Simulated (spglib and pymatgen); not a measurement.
```
CELL_PARAMETERS angstrom
      2.28586     1.31974     8.17397
     -2.28586     1.31974     8.17397
      0.00000    -2.63948     8.17397
ATOMIC_POSITIONS crystal
  K  0.00000 0.00000 0.00000
  Sm 0.50000 0.50000 0.50000
  Te 0.23785 0.23785 0.23785
  Te 0.76215 0.76215 0.76215
```

Question: Give the reciprocal lattice vectors (with 2π) and the volume of the Brillouin zone.

Answer: rows in 1/Å:
```
 1.3744   0.7935   0.2562
-1.3744   0.7935   0.2562
 0.0000  -1.5870   0.2562
```

Zone volume 1.677 Å⁻³.

Question: How many irreducible k-points remain of a Γ-centred 6×6×6 mesh, with time reversal?

Answer: 32 of 216.

Coordinates from mp-9036 of the Materials Project (computed, not measured). Analysis: spglib and pymatgen, 0.01 Å.
